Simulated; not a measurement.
Consider TcF2 (1T sheet).

The cell holds 3 atoms: 1 Tc and 2 F. Its edges and angles: a = 2.835 Å, b = 2.835 Å, c = 28.981 Å, α = 90.0°, β = 90.0°, γ = 120.0°. Vacuum lies along c.

```xyz
3
Lattice="0.0000 2.0044 2.0044 2.0044 -2.0044 0.0000 16.7324 16.7324 -16.7324" Properties=species:S:1:pos:R:3
Tc    5.3667    5.3667   -5.3667
F     7.5277    5.5234   -5.5234
F     5.2099    5.2099   -3.2056
```

The structure was relaxed with PBE. The structure was generated from a model, not taken from a measurement. The runs that relaxed it are not among those shown. The program's search for lower electronic states was switched off, so nothing shows that the state found is the lowest. PAW set soft_2, made with PBE.

A constrained-RPA run (non-magnetic PBE; Tc d + anion p, bands v9 to c2, 6×6×1 mesh, medium accuracy) builds 11 functions on bands 10 eV wide, with 17.0 electrons in the window. The bare on-site interaction is 15.5 eV and the bare J 0.60 eV.

Estimate U, U′ and J.

On the Tc d shell, U = 7.64 eV (49 % of the bare value), U′ = 6.71 eV, J = 0.46 eV.

The parent state is non-magnetic and the interaction static (zero frequency); U depends on the window and the orbitals, so it belongs to this model alone. A window that holds the anion p bands defines a model with explicit ligands; its U belongs to that model and is not the U of DFT+U.

Run time: 3.5 min on 8 threads of Intel Xeon Platinum 8259CL at 2.50GHz (Skylake/Cascade Lake), shared host (SCF and constrained RPA, PBE, TcF2, 3 atoms, k-mesh 9×9×1, cutoff 500 eV, screening k-mesh 6×6×1).

[Paths, hosts, dates, memory and timing lines, banners, echoed tables and standing remarks are left out of the program output.]

[Logs are printed without paths, hosts, clocks, repeated set-up lines and the standing remarks that a program may print on its own settings, such as how far it seeks lower states.]

[Runs of the session that timed out or met a known fault of the program may be left out.]

[Hosts, paths, dates, database ids (printed as entryN), source tags and the programs' standing remarks are cut or masked in the printed files.]
